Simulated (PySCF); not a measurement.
C$_{2}$H$_{5}$S (SMILES [CH2-]CS), charge -1, singlet, at the geometry of the source list.

Here is a job for PySCF.
```python
from pyscf import gto, scf

mol = gto.Mole()
mol.atom = '''
    C     1.29149300    0.27003000    0.00000000
    C    -0.22285000    0.41703000    0.00000000
    S    -0.97891800   -1.24066600    0.00000000
    H    -2.25819600   -0.83712000    0.00000000
    H    -0.54782000    0.96710000    0.88579300
    H    -0.54782000    0.96710000   -0.88579300
    H     1.63205400   -0.27173700    0.88549400
    H     1.63205400   -0.27173700   -0.88549400
'''
mol.basis = '6-31g'
mol.charge = -1
mol.verbose = 4
mol.build()

mf = scf.RHF(mol)
mf.kernel()
```

### Question
What is the computed HOMO-LUMO gap (PySCF with HF/6-31G)?

### Answer
10.18 eV

### Question
What number of basis functions does HF/6-31G give?

### Answer
41

### Question
What is the computed HOMO energy (HF/6-31G)?

### Answer
-0.23 eV

### Question
Predict the nuclear repulsion energy from HF/6-31G.

### Answer
99.8523 Eh

### Question
Estimate the total energy that HF/6-31G returns for this input.

### Answer
-951.930438 Ry
